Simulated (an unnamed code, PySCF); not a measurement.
Reaction (SMILES): C1CC12CC2 + 7 C (CH4) → 6 CC (C2H6) [ethane]
Structures are relaxed separately at B3LYP-D3(BJ)/def2-TZVP in the unnamed code.

Quantity: bond separation energy (enthalpy at 298 K, with B3LYP-D3(BJ) rigid-rotor harmonic-oscillator terms from PySCF), in kcal/mol. Correlated levels leave the core frozen unless marked. Spin-orbit coupling is left out. Non-relativistic. CBS(X,Y): correlation extrapolated as X^-3; Hartree-Fock from the larger set. [CCSD(T)-MP2]/basis is that difference in the basis named.

From measured enthalpies of formation at 298 K: -39.7 kcal/mol (C1CC12CC2 44.3, G2/97 table; C (CH4) -17.8, ATcT 1.112; CC (C2H6) -20.0, ATcT 1.112). It holds spin-orbit effects, which the calculations lack, and core correlation, which the frozen-core levels lack. This is an older compilation, not checked against later work.

```
level                                                     program  bond separation energy (kcal/mol)  error against measurement
-------------------------------------------------  --------------  ---------------------------------  -------------------------
B3LYP-D4/def2-TZVPD                               unnamed + dftd4                              -39.6                        0.1
PBE0-D3(BJ)/def2-TZVP                             unnamed + dftd3                              -41.6                       -1.9
BHLYP/def2-TZVPD                                          unnamed                              -43.4                       -3.7
TPSSh-D3(BJ)/def2-TZVPD                             PySCF + dftd3                              -36.8                        2.9
SCS-MP2/6-31G*                                            unnamed                              -40.2                       -0.5
CCSD(T)/cc-pVTZ                                           unnamed                              -41.7                       -2.0
RI-MP2/CBS(cc-pVTZ,cc-pVQZ)+[CCSD(T)-MP2]/cc-pVTZ         unnamed                              -41.5                       -1.8
```
